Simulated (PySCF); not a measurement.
Gas-phase reaction: SnH₄ + H₂S ⇌ SnS + 6 H

Method: PySCF energies (xtb for GFN2) plus ideal-gas RRHO corrections (1 bar). † marks an energy on the PBE0/def2-TZVP geometry and frequencies; other levels use their own. MP2 and CCSD(T) freeze the core. Open shells (unrestricted): H (multiplicity 2); the rest are closed-shell singlets. GFN2 has no spin-polarisation term. Sn: scalar-relativistic def2 core potential, no spin-orbit coupling. MP2 isn't extrapolated to the basis-set limit; its ΔH°(298 K) is 1158.1 kJ in def2-SVP and 1195.8 kJ in def2-TZVPP. CCSD(T) isn't extrapolated to the basis-set limit; its ΔH°(298 K) is 1231.0 kJ in def2-SVP and 1287.0 kJ in def2-TZVPP. The harmonic model lacks anharmonicity and excited electronic states, which grow with temperature; levels with a mode under 35 cm⁻¹ are left out. Warning, large T1 diagnostic: SnS (CCSD(T)/def2-SVP†).

```tsv
level	ΔE electronic, kJ	ΔH°(298 K), kJ	ΔS°(298 K), J/K	ΔG°(1400 K), kJ
BLYP/def2-TZVP†	1315	1235	497	481
CCSD(T)/def2-SVP†	1311	1231	497	477
GFN2-xTB	1545	1471	499	717
M06-2X/def2-TZVP†	1339	1259	497	505
MP2/def2-TZVPP†	1276	1196	497	442
PBE0/def2-QZVP†	1329	1249	497	495
PBE0/def2-SVP†	1317	1237	497	483
PBE0/def2-TZVP	1323	1243	497	490
ωB97M-V/def2-TZVP†	1378	1298	497	544
ωB97X-V/def2-TZVP†	1386	1306	497	552
```
ΔH° is lowest at MP2/def2-TZVPP† and highest at GFN2-xTB. No reference value is set beside these.
